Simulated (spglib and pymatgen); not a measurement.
Space group Ama2 (No. 40); a = 8.440 Å, b = 20.921 Å, c = 6.104 Å, α = β = γ = 90.00°

| atom | site | symmetry | x | y | z |
|---|---|---|---|---|---|
| Rb | 4b | m.. | 0.2500 | 0.1865 | 0.5075 |
| Ta | 4b | m.. | 0.2500 | 0.3956 | 0.2504 |
| Cu | 4a | ..2 | 0.0000 | 0.0000 | 0.7614 |
| Cu | 4b | m.. | 0.7500 | 0.1051 | 0.2498 |
| Te | 4b | m.. | 0.7500 | 0.0006 | 0.4971 |
| Te | 4b | m.. | 0.2500 | 0.2920 | 0.0029 |
| Te | 8c | 1 | 0.0069 | 0.1056 | 0.9995 |

Task: List the strongest reflections for neutron radiation (λ = 1.5401 Å).

Result: Simulated powder pattern, neutron, λ = 1.5401 Å (kinematic, ideal powder, no thermal factors, coherent scattering alone; the 30 strongest lines at most, above 1 %, up to 2θ = 90°):

```
2θ (°)   d (Å)  I/Imax (%)       hkl
------  ------  ----------  --------
8.44    10.461          34     (020)
13.47    6.568          36     (120)
25.79    3.451          68     (051)
25.99    3.424          67     (211)
28.70    3.107          17     (231)
32.31    2.768          27     (122)
35.91    2.498          12     (180)
40.29    2.236         100     (242)
42.81    2.110          40     (400)
43.19    2.092          33  (0 10 0)
44.60    2.029          12     (322)
44.88    2.017          72     (262)
46.99    1.931          21     (291)
49.77    1.830          23     (053)
49.89    1.826          17     (213)
50.65    1.800          39     (451)
54.99    1.668          14  (2 11 1)
60.61    1.526          23     (004)
62.23    1.490          15  (1 12 2)
62.44    1.486          36  (4 10 0)
67.70    1.382          28     (453)
68.53    1.368          12     (611)
74.04    1.279          38  (2 14 2)
76.71    1.241          36     (642)
77.04    1.236          33     (404)
77.30    1.233          27  (0 10 4)
79.88    1.199          30     (662)
82.24    1.171          12     (215)
83.54    1.156          18  (2 16 2)
86.20    1.127          12  (5 12 2)
```

The structure is the DFT-relaxed one (GGA, GGA+U or r2SCAN) of Materials Project entry mp-1205413. By spglib and pymatgen, symprec 0.01 Å.
